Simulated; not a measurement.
System: Si2As4W (monolayer).

The cell holds 7 atoms: 1 W, 4 As and 2 Si. Cell: a = 3.552 Å, b = 3.552 Å, c = 42.800 Å, α = 90.0°, β = 90.0°, γ = 120.0°. Vacuum lies along c.

```xyz
7
Lattice="3.5516 0.0000 0.0000 -1.7758 3.0757 0.0000 0.0000 0.0000 42.8000" Properties=species:S:1:pos:R:3
W     0.0000    0.0000   21.4000
As    0.0000    2.0505   22.8772
As    0.0000    2.0505   19.9228
Si    0.0000    2.0505   25.1943
Si    0.0000    2.0505   17.6057
As    1.7758    1.0252   26.2951
As    1.7758    1.0252   16.5049
```

The structure was relaxed with LDA. The runs that relaxed it are not among those shown. Spin-orbit coupling is left out unless a run names it.

Gaps computed with an electronic-structure code without a self-energy: LDA 0.50 eV, LDA+SOC 0.23 eV and HSE06 0.78 eV.

**Question.** What gap should G0W0 on LDA give (6×6×1 mesh, 556 empty bands, screening to 65 eV, PAW set soft_1 files)?

About 0.61 eV: on its mesh the run moves the gap from 0.50 eV by +0.11 eV. Among the scalar-relativistic levels given, LDA is nearest (−0.11 eV). Spin-orbit coupling is not in that value; its −0.27 eV at the LDA level would bring it to about 0.34 eV. Bands and cutoff are finite, so the gap is not at the basis limit. The miss can reach some tenths of an eV and take either sign; the mesh is an error of its own. The mesh in the plane is coarse for a sheet; gap and any exciton binding can still move on denser ones. The many-body steps are scalar-relativistic: spin-orbit coupling is not in them. The program marks a band-edge row as in doubt, so the gap is less sure than its digits.

Wall times in the study that this comes from, which may hold more runs than are used here (Si2As4W, 7 atoms, cutoff 420 eV), all on 4 threads of Arm Neoverse V1, shared host:

| run | level | k-mesh | empty bands | screening cutoff | frequencies | wall time |
| --- | --- | --- | --- | --- | --- | --- |
| SCF and bands | LDA | 6×6×1 | – | – | – | 15 s |
| G0W0 | LDA | 6×6×1 | 556 | 65 eV | contour deformation | 16 min |
| SCF and bands | HSE06 | 6×6×1 | – | – | – | 3 min |
| SCF and bands | LDA, spin-orbit | 9×9×1 | – | – | – | 3.3 min |

[Paths, hosts, dates, memory and timing lines, banners, echoed tables and standing remarks are left out of the program output.]

[Logs are printed without paths, hosts, clocks, repeated set-up lines and the standing remarks that a program may print on its own settings, such as how far it seeks lower states.]

[Runs of the session that timed out or met a known fault of the program may be left out.]

[Cells called generated may have been cut or substituted from an entry of the Crystallography Open Database or the Materials Project.]

[Hosts, paths, dates, database ids (printed as entryN), source tags and the programs' standing remarks are cut or masked in the printed files.]
